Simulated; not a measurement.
Records of electronic-structure calculations.

```cif
data_zrbr2
_symmetry_space_group_name_H-M 'P 1'
_symmetry_Int_Tables_number 1
_cell_length_a 3.4961
_cell_length_b 3.4961
_cell_length_c 30.2531
_cell_angle_alpha 90.000
_cell_angle_beta 90.000
_cell_angle_gamma 120.000
_cell_volume 320.23
loop_
_atom_site_label
_atom_site_type_symbol
_atom_site_fract_x
_atom_site_fract_y
_atom_site_fract_z
_atom_site_occupancy
Zr1 Zr 0.00000 0.00000 0.31776 1
Br2 Br 0.33333 0.66667 0.38093 1
Br3 Br 0.66667 0.33333 0.25459 1
_calc_subject 'A low-energy model for ZrBr2 (1T sheet): bands, U and J'
_calc_method 'DFT, PBE, plane waves, PAW (and 1 further level or step)'
_calc_program 'unnamed code'
_calc_settings_of_one_run 'cutoff 420 eV, 12×12×1 k-mesh, smearing width 0.08 eV, default PAW, coordination {"Zr": "octahedral"}, magnetic state non-magnetic by constraint'
_calc_cost '3 runs, 7.5 min in all on 4 threads of Arm Neoverse V1, shared host (the runs of this entry)'
_calc_notes 'The program’s warnings: slab cell height set and xc potential rough in thin density. The structure was relaxed with PBE. Limits: no spin-orbit coupling. The bands cross the Fermi level under this constraint, which need not be the crystal’s state: magnetic order, correlation or a lattice distortion may open a gap.'
_calc_zr_t2g 'U 3.07 eV, U′ 2.65 eV, J 0.19 eV, bare V 8.1 eV'
_calc_zr_t2g_anion_p 'U 3.66 eV, U′ 3.15 eV, J 0.23 eV, bare V 9.0 eV'
_calc_method 'constrained RPA on non-magnetic PBE, 6×6×1 mesh, static; search for lower states off'
```

[Paths, hosts, dates, memory and timing lines, banners, echoed tables and standing remarks are left out of the program output.]

[Logs are printed without paths, hosts, clocks, repeated set-up lines and the standing remarks that a program may print on its own settings, such as how far it seeks lower states.]

[Runs of the session that timed out or met a known fault of the program may be left out.]

[Hosts, paths, dates, database ids (printed as entryN), source tags and the programs' standing remarks are cut or masked in the printed files.]
